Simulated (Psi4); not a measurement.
H$_{8}$Al$_{2}$N$_{2}$O$_{4}$, singlet, at a GFN2-xTB geometry (such geometries of metal compounds can be far from the true shape); B3LYP/def2-SV(P) run with Psi4 1.11.

The Psi4 input:
```
memory 2 GB

molecule {
0 1
  Al    1.36196461   -0.00488473   -0.04198083
  Al   -1.36693823   -0.00850440    0.01731256
  N    -0.00283699    1.39119587    0.06100261
  H    -0.02111642    2.04014381   -0.71748061
  H     0.01536979    1.94741245    0.90823164
  O     2.16104546   -0.06305349    1.39669548
  H     2.59543905   -0.08984702    2.23184047
  O     2.07246504    0.05678424   -1.52625376
  H     2.43670634    0.09310280   -2.39395868
  N    -0.00159505   -1.40587905   -0.05910279
  H    -0.01806094   -1.98486563   -0.89104768
  H     0.01563165   -2.03369887    0.73660475
  O    -2.10070110   -0.07433197    1.49004534
  H    -2.50307749   -0.11118945    2.34069957
  O    -2.14406556    0.05650721   -1.43308590
  H    -2.54077975    0.10535261   -2.28581385
}

set basis def2-sv(p)
set scf_type dfdirj+cosx

energy('b3lyp')
print_variables()
```

It wrote (shortened):

```
   => Loading Basis Set <=

    Name: DEF2-SV(P)
    Role: ORBITAL
    Keyword: BASIS

         ---------------------------------------------------------
                                   SCF
               by Justin Turney, Rob Parrish, Andy Simmonett
                          and Daniel G. A. Smith
                              RKS Reference
         ---------------------------------------------------------

  ==> Geometry <==

    Molecular point group: c1
    Full point group: C1

    Geometry (in Angstrom), charge = 0, multiplicity = 1:

       Center              X                  Y                   Z               Mass
    ------------   -----------------  -----------------  -----------------  -----------------
         AL           1.364538072735     0.001518057175    -0.029827994808    26.981538530000
         AL          -1.364364767265    -0.002101612825     0.029465395192    26.981538530000
         N           -0.000263527265     1.397598657175     0.073155445192    14.003074004430
         H           -0.018542957265     2.046546597175    -0.705327774808     1.007825032230
         H            0.017943252735     1.953815237175     0.920384475192     1.007825032230
         O            2.163618922735    -0.056650702825     1.408848315192    15.994914619570
         H            2.598012512735    -0.083444232825     2.243993305192     1.007825032230
         O            2.075038502735     0.063187027175    -1.514100924808    15.994914619570
         H            2.439279802735     0.099505587175    -2.381805844808     1.007825032230
         N            0.000978412735    -1.399476262825    -0.046949954808    14.003074004430
         H           -0.015487477265    -1.978462842825    -0.878894844808     1.007825032230
         H            0.018205112735    -2.027296082825     0.748757585192     1.007825032230
         O           -2.098127637265    -0.067929182825     1.502198175192    15.994914619570
         H           -2.500504027265    -0.104786662825     2.352852405192     1.007825032230
         O           -2.141492097265     0.062909997175    -1.420933064808    15.994914619570
         H           -2.538206287265     0.111755397175    -2.273661014808     1.007825032230

  Running in c1 symmetry.

  Rotational constants: A =      0.07255  B =      0.03478  C =      0.02932 [cm^-1]
  Rotational constants: A =   2175.11960  B =   1042.55864  C =    878.95866 [MHz]
  Nuclear repulsion =  583.933142091124978

  Charge       = 0
  Multiplicity = 1
  Electrons    = 80
  Nalpha       = 40
  Nbeta        = 40

  ==> Algorithm <==

  SCF Algorithm Type is DFDIRJ+COSX.
  DIIS enabled.
  MOM disabled.
  Fractional occupation disabled.
  Guess Type is SAD.
  Energy threshold   = 1.00e-06
  Density threshold  = 1.00e-06
  Integral threshold = 1.00e-12

  ==> Primary Basis <==

  Basis Set: DEF2-SV(P)
    Blend: DEF2-SV(P)
    Number of shells: 68
    Number of basis functions: 136
    Number of Cartesian functions: 144
    Spherical Harmonics?: true
    Max angular momentum: 2

  ==> DFT Potential <==

   => LibXC <=

    Version 7.1.2
    S. Lehtola, C. Steigemann, M. J. T. Oliveira, and M. A. L. Marques,  SoftwareX 7, 1–5 (2018) (10.1016/j.softx.2017.11.002)

   => Composite Functional: B3LYP <=

    B3LYP Hyb-GGA Exchange-Correlation Functional

    P. J. Stephens, F. J. Devlin, C. F. Chabalowski, and M. J. Frisch,  J. Phys. Chem. 98, 11623 (1994) (10.1021/j100096a001)

    Deriv               =              1
    GGA                 =           TRUE
    Meta                =          FALSE

    Exchange Hybrid     =           TRUE
    MP2 Hybrid          =          FALSE

   => Exchange Functionals <=

    0.0800   Slater exchange
    0.7200         Becke 88

   => Exact (HF) Exchange <=

    0.2000               HF

   => Correlation Functionals <=

    0.1900   Vosko, Wilk & Nusair (VWN5_RPA)
    0.8100   Lee, Yang & Parr

   => LibXC Density Thresholds  <==

    XC_HYB_GGA_XC_B3LYP:  1.00E-15

[...]
    K tasked:                  Yes
    K algorithm:              COSX
    wK tasked:                  No
    Integrals threads:           1
    Incremental Fock:           No
    Screening Type:           CSAM

  ==> DF-DirJ: Integral-Direct Density-Fitted J <==

    J Screening Cutoff:      1E-12

  ==> COSX: Chain-of-Spheres Semi-Numerical K <==

    K Screening Cutoff:       1E-12
    K Density Cutoff:         1E-10
    K Basis Cutoff:           1E-10
    K Overlap Fitting:          Yes

  Minimum eigenvalue in the overlap matrix is 9.6564616661E-03.
  Reciprocal condition number of the overlap matrix is 1.6351342868E-03.
    Using symmetric orthogonalization.

  ==> Pre-Iterations <==

  SCF Guess: Superposition of Atomic Densities via on-the-fly atomic UHF (no occupation information).

   -------------------------
    Irrep   Nso     Nmo
   -------------------------
     A        136     136
   -------------------------
    Total     136     136
   -------------------------

  ==> Iterations <==

                        Total Energy        Delta E     RMS |[F,P]|

   @RKS iter SAD:  -898.77904623418590   -8.98779e+02   0.00000e+00
   @RKS iter   1:  -898.73869637630264    4.03499e-02   1.29899e-02 DIIS/ADIIS
   @RKS iter   2:  -897.16879470003096    1.56990e+00   1.90453e-02 DIIS/ADIIS
   @RKS iter   3:  -899.94613344020502   -2.77734e+00   1.06748e-03 DIIS/ADIIS
   @RKS iter   4:  -899.94757139377543   -1.43795e-03   9.85149e-04 DIIS/ADIIS
   @RKS iter   5:  -899.95503071004384   -7.45932e-03   5.51013e-05 DIIS
   @RKS iter   6:  -899.95505311478166   -2.24047e-05   1.02691e-05 DIIS
   @RKS iter   7:  -899.95505413420369   -1.01942e-06   2.63257e-06 DIIS
   @RKS iter   8:  -899.95505438355440   -2.49351e-07   3.20921e-07 DIIS
  Energy and wave function converged with early screening.
  Continuing SCF iterations with tighter screening.

   @RKS iter   9:  -899.95516314294434   -1.08759e-04   6.77405e-05 DIIS
  Energy and wave function converged.

  ==> Post-Iterations <==

   Electrons on quadrature grid:
      Ntotal   =   79.9998785187 ; deviation = -1.215e-04

    Orbital Energies [Eh]
    ---------------------

    Doubly Occupied:

[...]
      40A     -0.256857

    Virtual:

[...]
    Final Occupation by Irrep:
              A
    DOCC [    40 ]
    NA   [    40 ]
    NB   [    40 ]

  @RKS Final Energy:  -899.95516314294434

   => Energetics <=

    Nuclear Repulsion Energy =            583.9331420911249779
    One-Electron Energy =               -2410.4104894707984386
    Two-Electron Energy =                 998.4074622255923259
    DFT Exchange-Correlation Energy =     -71.8852779888630806
    Empirical Dispersion Energy =           0.0000000000000000
    VV10 Nonlocal Energy =                  0.0000000000000000
    Total Energy =                       -899.9551631429443432

Computation Completed

Properties will be evaluated at   0.000000,   0.000000,   0.000000 [a0]

Properties computed using the SCF density matrix

 Multipole Moments:

 ------------------------------------------------------------------------------------
     Multipole            Electronic (a.u.)      Nuclear  (a.u.)        Total (a.u.)
 ------------------------------------------------------------------------------------

 L = 1.  Multiply by 2.5417464519 to convert [e a0] to [Debye]
 Dipole X            :          0.0005713            0.0004887            0.0010601
 Dipole Y            :         -0.0054473            0.0170843            0.0116371
 Dipole Z            :         -0.0272565            0.0247988           -0.0024577
 Magnitude           :                                                    0.0119409

 ------------------------------------------------------------------------------------

  Variable Map:
  ----------------------------------------------------------------------------
[...]
  Array Variable Map:
  ----------------------------------------------------------------------------
[...]
[...]
```
